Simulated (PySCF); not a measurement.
Gas-phase reaction: 2 CH3SiH3 + 2 CHCl ⇌ 2 SiH4 + Cl2 + C4H6 (butadiene)

Computed with PySCF (xtb for GFN2) and rigid-rotor harmonic-oscillator thermochemistry at 1 bar. † marks an energy on the PBE0/def2-TZVP geometry and frequencies; other levels use their own. MP2 and CCSD(T) freeze the core. 6-31G* has spherical d functions here. All species are closed-shell singlets. B3LYP is the form with VWN-RPA correlation. MP2 isn't extrapolated to the basis-set limit. CCSD(T) isn't extrapolated to the basis-set limit. Warning, large T1 diagnostic: CHCl (CCSD(T)/def2-SVP†).

```tsv
level	ΔH°(298 K), kJ
B3LYP/def2-TZVP†	…
CCSD(T)/def2-SVP†	…
GFN2-xTB	-534
HF/6-31G*	-366
HF/def2-TZVP†	-372
MP2/def2-SVP†	-461
r2SCAN/def2-TZVP†	…
```

Q: Fill in the missing entries.

A: 
- B3LYP/def2-TZVP†, ΔH°(298 K), kJ: -424
- CCSD(T)/def2-SVP†, ΔH°(298 K), kJ: -432
- r2SCAN/def2-TZVP†, ΔH°(298 K), kJ: -421
